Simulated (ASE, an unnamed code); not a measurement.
**Localised basis functions on C(111) slab, H on the bottom face (189 atoms)**

Aim: test how closely localised support functions follow the reference on C(111) slab, H on the bottom face (189 atoms), and at what cost. A setting counts as converged where the r.m.s. difference of forces stays under 1 % of the r.m.s. force.

Main program and level: unnamed code; Kohn-Sham DFT, PBEsol, PAW (set soft_2), plane waves.

## 1. The starting structure

The cell holds 189 atoms: 180 C and 9 H. Cell: a = 7.567 Å, b = 7.567 Å, c = 32.140 Å, α = 90.0°, β = 90.0°, γ = 120.0°. It derives from C (diamond-structure). Diamond-structure C (a = 3.567 Å), (111) slab of 20 atomic planes, 3 x 3 surface cells, H on the broken bonds of the bottom face, 12 Å of vacuum; displaced by a Gaussian of 0.02 Å. Regions: slab, 180 atoms (180 C); hydrogen, 9 atoms (9 H). Vacuum lies along c.

Limits known from the start: Beside vacuum, support functions can miss their usual error bounds without a warning. The main run has no spin polarisation, so any moments at edges, vacancies or dangling bonds can't form in it. The electron count is odd and the run has no spin polarisation, so levels at the top are partly filled by construction. The Brillouin zone is sampled at Γ only, in a cell whose shortest periodic width is 7 Å.

## 2. Plane-wave single point

This run is the reference for what follows, at a cutoff of 420 eV.

Input file input.yaml:

```yaml
crystal:
  lattice:
    - [7.56675, 0.0, 0.0]
    - [-3.78337, 6.553, 0.0]
    - [0.0, 0.0, 32.13953]
  atoms:
    - { symbol: C, position: [0.44636, 0.89411, 0.23641] }
    - { symbol: C, position: [0.33013, 0.99984, 0.22105] }
    - { symbol: C, position: [0.22441, 0.78093, 0.30053] }
    - { symbol: C, position: [0.44432, 0.89064, 0.28445] }
    - { symbol: C, position: [0.33256, 0.00113, 0.36522] }
    - { symbol: C, position: [0.22723, 0.78237, 0.3492] }
    - { symbol: C, position: [0.44776, 0.89072, 0.4294] }
    - { symbol: C, position: [0.32868, 0.99877, 0.41391] }
    - { symbol: C, position: [0.22606, 0.7832, 0.49302] }
    - { symbol: C, position: [0.44608, 0.89189, 0.47743] }
    - { symbol: C, position: [0.33353, 0.99867, 0.55741] }
    - { symbol: C, position: [0.22756, 0.78049, 0.54106] }
    - { symbol: C, position: [0.44091, 0.88667, 0.62103] }
    - { symbol: C, position: [0.33373, 0.99915, 0.60503] }
    - { symbol: C, position: [0.22365, 0.77959, 0.68508] }
    - { symbol: C, position: [0.44706, 0.89072, 0.66871] }
    - { symbol: C, position: [0.33374, 0.99974, 0.74943] }
    - { symbol: C, position: [0.21864, 0.77479, 0.73351] }
    - { symbol: C, position: [0.44297, 0.89329, 0.81292] }
    - { symbol: C, position: [0.33473, 0.00233, 0.79636] }
    - { symbol: C, position: [0.44706, 0.55483, 0.23604] }
    - { symbol: C, position: [0.33014, 0.66809, 0.22251] }
    - { symbol: C, position: [0.2203, 0.44697, 0.30106] }
    - { symbol: C, position: [0.4436, 0.55545, 0.2847] }
    - { symbol: C, position: [0.32969, 0.66847, 0.36488] }
    - { symbol: C, position: [0.21554, 0.44233, 0.34891] }
    - { symbol: C, position: [0.43907, 0.5567, 0.42857] }
    - { symbol: C, position: [0.33482, 0.66219, 0.41245] }
    - { symbol: C, position: [0.2232, 0.44386, 0.49288] }
    - { symbol: C, position: [0.4429, 0.54686, 0.47654] }
    - { symbol: C, position: [0.33452, 0.6643, 0.55674] }
    - { symbol: C, position: [0.22247, 0.45069, 0.54034] }
    [... 151 atom lines left out ...]
    - { symbol: H, position: [0.33196, 0.32897, 0.1858] }
    - { symbol: H, position: [0.66909, 0.6696, 0.18576] }
    - { symbol: H, position: [0.99845, 0.00238, 0.18614] }
    - { symbol: H, position: [0.66814, 0.3357, 0.18632] }
    - { symbol: H, position: [0.0015, 0.66737, 0.18557] }
    - { symbol: H, position: [0.0035, 0.3355, 0.18675] }
kpoints:
  mp_grid: { grid: [1, 1, 1] }
hamiltonian:
  xc: pbesol
scf:
  occupations: { method: gaussian, width: 0.05 }
output:
  forces: true
  populations: true
  dos:
    method: { smearing: { sigma: 0.1 } }
    de: 0.1
    projected:
      site_lists:
        C: [C]
        H: [H]
        hydrogen: [180, 181, 182, 183, 184, 185, 186, 187, 188]
  eigenvalues: true
  write_density: true
  write_potential: true
  volumetric_format: npy
```

Launch:

```bash
$ dft run input.yaml --threads 8 --pin off --max-ram 15872MiB --backend cpu --events-out ev --progress --plain --runs-dir out
```

Numbers of over 12 decimals in the logs are rounded to 6 here.

Log:

```text
Engine: dft, x86_64-unknown-linux-gnu
Pseudopotentials: kind: paw
Pseudopotential: C, paw, valence charge 4, recommended cutoff 420 eV (normal), C.paw
Pseudopotential: H, paw, valence charge 1, recommended cutoff 420 eV (normal), H.paw
[... 3 lines on functional and potentials left out ...]
Crystal: 189 atoms, lattice volume = 1593.636 Å³
Basis set: ecut = 420 eV, 31199 PW (Γ), exchange–correlation on 108×108×432 points (8 copies of the dense FFT grid, shifted against one another)
Bands: 554, of which v1, the nominal top of the filled ones, is band 365 counted from 1 (364 counted from 0)
Symmetry: 1 space group operations
Space group: P1 (ITA 1), of the structure as read, at distance tolerance 1.2e-4 Å
k-points: 1
[... 6 lines on functional and potentials left out ...]
Initial density: superposition of atomic densities (neutral atoms: chi_scale 0, normalization atom), corrected by the library's trained network
Initial wavefunctions: pseudopotential atomic-orbital guess
Functional: x = pbesol(κ = 0.804, μ = 0.123457), c = pbesol(β = 0.046)
SCF iter   1: F=—  HF=-44493.400704 eV  |F-HF|=—  |Δ(HF+E_count)|=         —  Δρ=3.08e-2  dr2=4.38e2  ethr=1.77e-3  ⟨swp⟩=8.0  Hψ=2800  notcnv=0  defer=155
preconditioner: auto → LDOS  [metal: Δε(μ)=0.028 eV  Ē_g=16.172 eV  σ=0.050 eV  W_gap=0.30  n_scr=354 (ndim 8)  ℏωp=25.1 eV  f_vac=0.305  D(μ)=70.15/eV (n_scr^D=610)  β→1.0]
SCF iter   2: F=—  HF=-44490.847408 eV  |F-HF|=—  |Δ(HF+E_count)|=    2.55e0  Δρ=2.78e-2  dr2=2.37e1  ethr=1.77e-3  ⟨swp⟩=3.0  Hψ=646  notcnv=0  defer=178
SCF iter   3: F=—  HF=-44489.381662 eV  |F-HF|=—  |Δ(HF+E_count)|=    1.47e0  Δρ=1.23e-2  dr2=5.18e0  ethr=1.77e-3  ⟨swp⟩=2.0  Hψ=380  notcnv=0  defer=178
SCF iter   4: F=—  HF=-44489.423727 eV  |F-HF|=—  |Δ(HF+E_count)|=   4.21e-2  Δρ=1.03e-2  dr2=8.90e0  ethr=7.11e-4  ⟨swp⟩=2.0  Hψ=640  notcnv=0  defer=178
SCF iter   5: F=—  HF=-44489.348503 eV  |F-HF|=—  |Δ(HF+E_count)|=   7.52e-2  Δρ=6.00e-3  dr2=1.82e0  ethr=7.11e-4  ⟨swp⟩=2.0  Hψ=377  notcnv=0  defer=178
SCF iter   6: F=—  HF=-44489.528105 eV  |F-HF|=—  |Δ(HF+E_count)|=   1.80e-1  Δρ=1.33e-2  dr2=7.63e1  ethr=2.50e-4  ⟨swp⟩=2.0  Hψ=412  notcnv=0  defer=178  recentre
SCF iter   7: F=—  HF=-44489.343819 eV  |F-HF|=—  |Δ(HF+E_count)|=   1.84e-1  Δρ=9.40e-3  dr2=3.37e0  ethr=2.50e-4  ⟨swp⟩=2.0  Hψ=639  notcnv=0  defer=178
SCF iter   8: F=—  HF=-44489.346332 eV  |F-HF|=—  |Δ(HF+E_count)|=   2.51e-3  Δρ=6.19e-3  dr2=1.94e0  ethr=2.50e-4  ⟨swp⟩=2.0  Hψ=616  notcnv=0  defer=178
SCF iter   9: F=—  HF=-44489.336113 eV  |F-HF|=—  |Δ(HF+E_count)|=   1.02e-2  Δρ=7.91e-3  dr2=2.45e0  ethr=2.50e-4  ⟨swp⟩=2.0  Hψ=639  notcnv=0  defer=178
SCF iter  10: F=—  HF=-44489.298920 eV  |F-HF|=—  |Δ(HF+E_count)|=   3.72e-2  Δρ=2.54e-3  dr2=5.63e-1  ethr=2.50e-4  ⟨swp⟩=2.0  Hψ=377  notcnv=0  defer=178
[...]
SCF iter  31: F=—  HF=-44489.205506 eV  |F-HF|=—  |Δ(HF+E_count)|=   6.02e-7  Δρ=1.50e-5  dr2=4.95e-6  ethr=1.23e-9  ⟨swp⟩=2.0  Hψ=482  notcnv=0  defer=178
SCF iter  32: F=—  HF=-44489.205507 eV  |F-HF|=—  |Δ(HF+E_count)|=   3.58e-7  Δρ=1.18e-5  dr2=2.94e-6  ethr=6.79e-10  ⟨swp⟩=2.0  Hψ=514  notcnv=0  defer=178
SCF iter  33: F=—  HF=-44489.205508 eV  |F-HF|=—  |Δ(HF+E_count)|=   1.06e-6  Δρ=9.48e-6  dr2=1.97e-6  ethr=4.03e-10  ⟨swp⟩=2.0  Hψ=742  notcnv=0  defer=178
SCF iter  34: F=—  HF=-44489.205509 eV  |F-HF|=—  |Δ(HF+E_count)|=   7.53e-7  Δρ=7.93e-6  dr2=1.44e-6  ethr=2.70e-10  ⟨swp⟩=2.0  Hψ=472  notcnv=0  defer=178
SCF iter  35: F=—  HF=-44489.205509 eV  |F-HF|=—  |Δ(HF+E_count)|=   4.44e-7  Δρ=5.62e-6  dr2=7.94e-7  ethr=1.98e-10  ⟨swp⟩=2.0  Hψ=395  notcnv=0  defer=178
SCF iter  36: F=—  HF=-44489.205509 eV  |F-HF|=—  |Δ(HF+E_count)|=   7.70e-8  Δρ=4.07e-6  dr2=3.91e-7  ethr=1.09e-10  ⟨swp⟩=2.0  Hψ=655  notcnv=0  defer=178
SCF iter  37: F=—  HF=-44489.205509 eV  |F-HF|=—  |Δ(HF+E_count)|=   4.86e-7  Δρ=3.35e-6  dr2=2.61e-7  ethr=5.37e-11  ⟨swp⟩=2.0  Hψ=507  notcnv=0  defer=178
SCF iter  38: F=—  HF=-44489.205510 eV  |F-HF|=—  |Δ(HF+E_count)|=   3.53e-7  Δρ=2.83e-6  dr2=1.93e-7  ethr=3.58e-11  ⟨swp⟩=2.0  Hψ=522  notcnv=0  defer=178
SCF iter  39: F=—  HF=-44489.205510 eV  |F-HF|=—  |Δ(HF+E_count)|=   9.30e-8  Δρ=2.23e-6  dr2=1.24e-7  ethr=2.65e-11  ⟨swp⟩=2.0  Hψ=497  notcnv=0  defer=178
SCF iter  40: F=-44489.205510 eV  HF=-44489.205510 eV  |F-HF|=3.56e-8  |Δ(HF+E_count)|=   2.54e-9  Δρ=1.74e-6  dr2=7.98e-8  ethr=1.37e-11  ⟨swp⟩=29.0  Hψ=6522  notcnv=0
SCF 1 converged in 40 iterations: F = -44489.205510 eV  dr2 = 7.98e-8
  greatest PAW one-centre occupation: 0.650 electrons in one spin orbital (limit 2), on the C atom at site 58 (counted from 0), in its partial waves of l = 0
WARN: The output density's exchange-correlation potential varies sharply where the density is thin. Do not read a vacuum level from v_tot or v_xc, or from such a field of the output density. On a cell that repeats whose density bears no net charge and no dipole along the vacuum's axis use v_es (v_loc + v_h of the components); [...]
SCF converged after 40 iterations
Free energy (F): -44489.205510 eV
Harris-Foulkes:  -44489.205510 eV  (|F-HF|=3.56e-8)
Internal energy: -44489.052634 eV  (E = F + TS)
E sigma→0 (E₀):  -44489.129072 eV
Entropy (-TS):   -0.152876 eV (-0.809 meV/atom)
Fermi energy:    7.653521 eV
--- Per-component energies (eV) ---
  E_band       = -1471.950914
  E_kinetic    = 16718.159887
  E_local      = -654536.525275  (includes V_loc(G=0)·N_el)
  E_nonlocal   = 4811.157807
  E_hartree    = 321838.281026
  E_xc         = -8755.052870
  E_vxc        = -10903.602007  (∫ρ·V_xc dr)
  E_paw        = -17173.176700  (= ΣΔE_a)
  E_vpaw       = -1237.672013  (= ΣTr[D̂ρ^β])
  E_aug_tail   = -0.010018  (compensation charges beyond the density's cutoff)
  E_ewald      = 292604.315419
  E_core_change = 3.798091  (= ΣΔE_core)
  E_smearing   = -0.152876  (= −TS)
  E_closure    = -0.000000  (closes the sum)
  Σ components = -44489.205510   (vs F -44489.205510, Δ=0.00e0)
--- Forces (eV/Å), atoms counted from 1 ---
  atom   1  C     -0.67042543    -1.29115605     0.07822085
  atom   2  C      0.58884786     0.64328669     1.79965601
  atom   3  C     -0.34126651    -0.56519392    -0.44017542
  atom   4  C      0.29602753    -0.24796338     0.12139706
  atom   5  C      1.01144559    -0.01873872     0.22756245
  atom   6  C     -1.46248340    -0.69747776    -0.54577887
  atom   7  C     -0.64800402    -0.43883916    -0.44406825
  atom   8  C      2.00776884    -0.13266849    -0.90109679
  atom   9  C     -0.10442198    -1.33336096     0.35411268
  atom  10  C      0.01790871    -0.85525867    -0.16715482
  atom  11  C      0.15269286     0.82186610     0.06873443
  atom  12  C     -0.86378146    -0.55045321     0.04032405
  atom  13  C      1.07227776     0.63050779    -0.46393484
  atom  14  C     -0.70985212    -0.30250772     0.79891687
[...]
atom 188  H     -0.27901998    -0.00761977    -0.14077037
  atom 189  H      0.06368229    -0.13396868    -0.26034868
  max |Σ_I F_I| component: 2.45e-4 eV/Å
--- Band table (eV) ---
  k-point 0: bands = ["-14.8843", "-14.5560", "-14.2013", "-13.6939", [... 538 levels ...], "16.2950", "16.3462", "16.3774", "16.4225", "16.4632", "16.4901", "16.5182", "16.5593", "16.5804", "16.6497", "16.7524", "16.7804"]
--- Löwdin populations: 189 sites ---
  site symbol       q [e]
     0      C      3.9586
     1      C      4.1482
     2      C      3.9906
[...]
188      H      0.8418
  spilling = 0.003832 (of n_electrons = 729.000000)
```

Run time: 43 s. Hardware: 8 threads of Intel Xeon Platinum 8259CL at 2.50GHz (Skylake/Cascade Lake), shared host; peak memory 2.6 GiB.

Reading the cycles: dr2 is the Hartree energy of the density residual (eV), the measure of convergence; HF is the Harris–Foulkes estimate of the energy, which meets the free energy F at convergence.

The program notes that the exchange-correlation potential is rough where the density is thin.

Read from the output:

- free energy: -44489.2055 eV
- free energy per atom: -235.3926 eV/atom
- SCF cycles: 40
- r.m.s. force component: 1.248 eV/Å
- longest force: 5.292 eV/Å
- Fermi energy: 7.654 eV
- levels partly filled by over 2 per cent: 7
- spilling of the projection: 0.003832

Neighbours are counted within 1.85 Å (C-C), 1.34 Å (C-H).

Length of the force by element and coordination:

| element | coordination | atoms | mean length of the force (eV/Å) | spread | least | most |
| --- | --- | --- | --- | --- | --- | --- |
| C | all | 180 | 1.93 | 1.08 | 0.097 | 5.29 |
| C | 3 | 9 | 4.21 | 0.183 | 3.88 | 4.52 |
| C | 4 | 171 | 1.81 | 0.972 | 0.097 | 5.29 |
| H | all | 9 | 0.507 | 0.339 | 0.116 | 1.12 |

Löwdin charges by element and coordination (they lack the spilled electrons, 0.015 e an atom on average):

| element | coordination | atoms | mean charge (e) | spread | least | most |
| --- | --- | --- | --- | --- | --- | --- |
| C | all | 180 | 0.0077 | 0.0344 | -0.148 | 0.0532 |
| C | 3 | 9 | 0.0136 | 0.0176 | -0.0167 | 0.0419 |
| C | 4 | 171 | 0.0074 | 0.035 | -0.148 | 0.0532 |
| H | all | 9 | 0.157 | 0.0108 | 0.135 | 0.171 |

By region:

| region | atoms | mean length of the force (eV/Å) |
| --- | --- | --- |
| slab | 180 | 1.93 |
| hydrogen | 9 | 0.507 |

States in the cell by windows of 1 eV, zero at the Fermi level; the larger projections on atomic orbitals stand beside the total:

| from (eV) | to (eV) | total | C p | C s |
| --- | --- | --- | --- | --- |
| -10 | -9 | 47.4 | 38.9 | 7.9 |
| -9 | -8 | 37.2 | 30.2 | 6.2 |
| -8 | -7 | 33.9 | 27.2 | 6.2 |
| -7 | -6 | 81.3 | 78.5 | 1.4 |
| -6 | -5 | 56.2 | 53.5 | 1.4 |
| -5 | -4 | 38.7 | 36.9 | 1.1 |
| -4 | -3 | 67.9 | 66.1 | 1.0 |
| -3 | -2 | 17.1 | 16.8 | 0.1 |
| -2 | -1 | 12.8 | 12.6 | 0.0 |
| -1 | 0 | 14.9 | 13.4 | 1.3 |
| 0 | 1 | 8.3 | 7.3 | 0.9 |
| 1 | 2 | 0.0 | 0.0 | 0.0 |
| 2 | 3 | 4.2 | 1.6 | 1.0 |
| 3 | 4 | 25.9 | 13.6 | 9.7 |
| 4 | 5 | 42.1 | 21.4 | 8.9 |

Between -23 and -10 eV lie 322 more states.

The levels nearest the highest filled one (over half full), pooled over k-points and spins:

| level less the highest filled one (eV) | occupation |
| --- | --- |
| -0.619 | 2 |
| -0.0867 | 1.99 |
| -0.019 | 1.61 |
| -0.015 | 1.54 |
| -0.0015 | 1.28 |
| 0 | 1.25 |
| 0.0242 | 0.714 |
| 0.0377 | 0.455 |
| 0.0614 | 0.156 |
| 0.289 | 0 |
| 2.37 | 0 |
| 3.04 | 0 |

Planar average of the electrostatic potential energy along the normal, with the Fermi level as zero, after a running mean with a triangular window 4 Å wide at its base:

| height (Å) | potential energy (eV) |
| --- | --- |
| 0.0 | 4.33 |
| 0.9 | 4.06 |
| 1.8 | 3.79 |
| 2.7 | 3.52 |
| 3.7 | 3.13 |
| 4.6 | 2.24 |
| 5.5 | -0.67 |
| 6.4 | -6.13 |
| 7.3 | -10.66 |
| 8.2 | -11.84 |
| 9.1 | -11.90 |
| 10.1 | -11.90 |
| 11.0 | -12.01 |
| 11.9 | -12.16 |
| 12.8 | -12.20 |
| 13.7 | -12.18 |
| 14.6 | -12.19 |
| 15.5 | -12.26 |
| 16.5 | -12.41 |
| 17.4 | -12.44 |
| 18.3 | -12.32 |
| 19.2 | -12.28 |
| 20.1 | -12.29 |
| 21.0 | -12.31 |
| 21.9 | -12.29 |
| 22.9 | -12.18 |
| 23.8 | -11.98 |
| 24.7 | -11.57 |
| 25.6 | -10.37 |
| 26.5 | -5.79 |
| 27.4 | 0.68 |
| 28.3 | 4.70 |
| 29.3 | 5.15 |
| 30.2 | 4.91 |
| 31.1 | 4.64 |
| 32.0 | 4.38 |

Valence density in the ca plane at fractional y = 0.001, with atoms of C and H within 0.2 Å of it. It is the smooth field of the valence electrons, not physical close to the nuclei.

Values in e/Å³, 11 rows by 16 columns, each cell a mean:
```
0.0 0.0 0.0 0.0 0.0 0.2 0.9 1.3 0.3 0.4 0.2 1.2 1.1 1.3 0.3 0.3
0.0 0.0 0.0 0.0 0.0 0.0 0.2 0.7 0.5 1.2 0.5 0.7 0.3 0.6 0.5 1.1
0.0 0.0 0.0 0.0 0.0 0.1 0.5 1.0 0.3 0.6 0.3 1.0 0.6 1.0 0.4 0.6
0.0 0.0 0.0 0.0 0.0 0.3 1.6 1.4 0.2 0.2 0.2 1.4 1.6 1.6 0.3 0.2
0.0 0.0 0.0 0.0 0.0 0.1 0.6 1.1 0.3 0.6 0.3 1.0 0.7 1.1 0.4 0.6
0.0 0.0 0.0 0.0 0.0 0.0 0.2 0.7 0.5 1.2 0.5 0.7 0.3 0.6 0.5 1.2
0.0 0.0 0.0 0.0 0.0 0.2 0.9 1.2 0.3 0.4 0.2 1.1 1.0 1.3 0.3 0.4
0.0 0.0 0.0 0.0 0.0 0.2 1.5 1.4 0.2 0.2 0.2 1.3 1.4 1.6 0.3 0.2
0.0 0.0 0.0 0.0 0.0 0.0 0.3 0.8 0.4 1.0 0.4 0.8 0.4 0.8 0.4 0.9
0.0 0.0 0.0 0.0 0.0 0.0 0.3 0.8 0.4 1.0 0.4 0.8 0.4 0.7 0.4 0.9
0.0 0.0 0.0 0.0 0.0 0.3 1.3 1.4 0.2 0.2 0.2 1.3 1.4 1.5 0.3 0.2
```
Columns run along c (16.0 Å, from fractional 0.00 to 0.50 of the cell), rows up along a (7.6 Å). Atoms in or near the plane, at fractional coordinates: C at (0.22, 0.33), C at (0.37, 0.33), C at (0.41, 0.33), C at (0.22, 0.66), C at (0.36, 0.67), C at (0.41, 0.67), C at (0.22, 0.00), C at (0.36, 0.00), C at (0.41, 0.00), H at (0.19, 0.34), H at (0.19, 0.66), H at (0.19, 0.00).

Electrostatic potential energy in the ca plane at fractional y = 0.001, with atoms of C and H within 0.2 Å of it. With pseudopotentials it is smooth inside the atoms' cores, unlike the true potential.

Values in eV, 11 rows by 16 columns, each cell a mean:
```
 12  12  11  11  11   5  -8 -21   6   5   6 -21 -11 -26   5   6
 12  12  11  11  11  10   8   0   4  -4   4   1   6   2   4  -2
 12  12  11  11  11   9   3  -7   6   3   6  -6  -1  -9   5   3
 12  12  11  11  11   1 -29 -38   7   8   7 -35 -25 -47   4   7
 12  12  11  11  11   8   1 -10   6   3   6  -8  -1 -11   5   3
 12  12  11  11  11  10   8   0   4  -4   3   0   7   2   3  -4
 12  12  11  11  11   6  -8 -19   7   5   7 -17  -9 -23   5   5
 12  12  11  11  11   3 -24 -34   7   7   7 -30 -21 -43   4   7
 12  12  11  11  11  10   6  -1   5  -1   4  -2   4  -2   4  -1
 12  12  11  11  11  10   7  -1   4  -2   5  -1   5   0   5  -1
 12  12  11  11  11   2 -20 -34   6   7   7 -30 -19 -39   5   7
```
Columns run along c (16.0 Å, from fractional 0.00 to 0.50 of the cell; values clipped at the 3rd and 97th percentile), rows up along a (7.6 Å). Atoms in or near the plane, at fractional coordinates: C at (0.22, 0.33), C at (0.37, 0.33), C at (0.41, 0.33), C at (0.22, 0.66), C at (0.36, 0.67), C at (0.41, 0.67), C at (0.22, 0.00), C at (0.36, 0.00), C at (0.41, 0.00), H at (0.19, 0.34), H at (0.19, 0.66), H at (0.19, 0.00).

Mean Löwdin charges: C +0.01, H +0.16 e (they miss 0.38 % of the electrons, so they add up to more than the cell's charge). Charges this small depend on the projection, at times even in sign. Within 0.4 eV of the Fermi level the largest share is C p (87 % of the projected weight). The potential slopes across the vacuum by 0.30 eV/Å: the slab bears a dipole, and with periodic images along the normal there is no flat vacuum level to read.

(Continued in part 2 of 2.)

[Logs are printed without paths, hosts, clocks, repeated set-up lines and the standing remarks that a program may print on its own settings, such as how far it seeks lower states.]

[Hosts, paths, dates, database ids (printed as entryN), source tags and the programs' standing remarks are cut or masked in the printed files.]
